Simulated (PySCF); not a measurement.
Gas-phase reaction: 3 SiH₂(NH₂)₂ ⇌ 3 H₃SiNH₂ + NH₃ + 2 N

Method: PySCF energies (xtb for GFN2) plus ideal-gas RRHO corrections (1 bar). † marks an energy on the PBE0/def2-TZVP geometry and frequencies; other levels use their own. MP2 freezes the core. Open shells (unrestricted): N (multiplicity 4); the rest are closed-shell singlets. GFN2 has no spin-polarisation term. SiH₂(NH₂)₂, H₃SiNH₂: computed as isolated molecules; such fragments, hydroxides, amides, oligomers or adducts are transient or little studied in the gas. MP2 isn't extrapolated to the basis-set limit.

BLYP/def2-TZVP† gives ΔH°(298 K) = 1196 kJ.

Q: What do LDA/def2-TZVP†, MP2/def2-TZVPP†, GFN2-xTB give?

A: LDA/def2-TZVP†: 1482 kJ; MP2/def2-TZVPP†: 1207 kJ; GFN2-xTB: 1808 kJ. For scale, ΔH°(298 K) is 1196 kJ at this level, 1220 kJ at ωB97M-V/def2-TZVP†, and runs from 596 to 1808 kJ over the 20 levels computed.
